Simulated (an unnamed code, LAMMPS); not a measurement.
# What went wrong? glassy 71SiO2-12Al2O3-8ZnO-8Li2O (mol %) (152 atoms)

Program: the unnamed code. The cell: 34 Si, 12 Al, 4 Zn, 8 Li and 94 O.

input.yaml reads:

```yaml
crystal:
  lattice:
    - [12.43255, 0.0, 0.0]
    - [0.0, 12.43255, 0.0]
    - [0.0, 0.0, 12.43255]
  atoms:
    - { symbol: Si, position: [0.09199, 0.04332, 0.59185] }
    - { symbol: Si, position: [0.2709, 0.3412, 0.76113] }
    - { symbol: Si, position: [0.17075, 0.9347, 0.80778] }
    - { symbol: Si, position: [0.20228, 0.67454, 0.07812] }
    - { symbol: Si, position: [0.37116, 0.44213, 0.56331] }
    - { symbol: Si, position: [0.57785, 0.15869, 0.84512] }
    - { symbol: Si, position: [0.84707, 0.8923, 0.4081] }
    - { symbol: Si, position: [0.95806, 0.65184, 0.03306] }
    - { symbol: Si, position: [0.65589, 0.15376, 0.60236] }
    - { symbol: Si, position: [0.51182, 0.79003, 0.17105] }
    - { symbol: Si, position: [0.72793, 0.4489, 0.58626] }
    - { symbol: Si, position: [0.66878, 0.25312, 0.27016] }
    - { symbol: Si, position: [0.59417, 0.95941, 0.4449] }
    - { symbol: Si, position: [0.43807, 0.5852, 0.28533] }
    - { symbol: Si, position: [0.33082, 0.08582, 0.51697] }
    - { symbol: Si, position: [0.32575, 0.12687, 0.88215] }
    - { symbol: Si, position: [0.17943, 0.95878, 0.39544] }
    - { symbol: Si, position: [0.65204, 0.69143, 0.61002] }
    [... 128 atom lines left out ...]
    - { symbol: O, position: [0.16188, 0.80152, 0.05642] }
    - { symbol: O, position: [0.04979, 0.54116, 0.53768] }
    - { symbol: O, position: [0.21453, 0.81808, 0.7845] }
    - { symbol: O, position: [0.35675, 0.81529, 0.64094] }
    - { symbol: O, position: [0.12143, 0.59793, 0.83851] }
    - { symbol: O, position: [0.54403, 0.04604, 0.12747] }
kpoints:
  mp_grid: { grid: [1, 1, 1] }
hamiltonian:
  xc: pbe
scf:
  occupations: { method: fermi_dirac, width: 0.3 }
  n_extra_bands: 0
  max_iter: 75
output:
  forces: true
```

Launch:

```bash
dft run input.yaml --threads 4 --pin off --max-ram 8192MiB --backend cpu --events-out ev --progress --plain --runs-dir out
```

Output:

```text
Error: inconsistent input (scf.n_extra_bands, scf.occupations.method): n_bands = 404 leaves no empty band above the 404 bands per channel that the deck's 808 electrons occupy, and the occupations search for the Fermi level (a smearing at a finite width, or tetrahedra): [...]
```

The job ended after 0.08 s (4 threads of Arm Neoverse N1, shared host; peak memory 0.083 GiB).

What is at fault here, and what would mend it?

Too few bands: scf.n_extra_bands = 0 and scf.occupations = {"method": "fermi_dirac", "width": 0.3}.

The fix is to take out scf.n_extra_bands.

The program refused it before any cycle.

[Logs are printed without paths, hosts, clocks, repeated set-up lines and the standing remarks that a program may print on its own settings, such as how far it seeks lower states.]

[Hosts, paths, dates, database ids (printed as entryN), source tags and the programs' standing remarks are cut or masked in the printed files.]
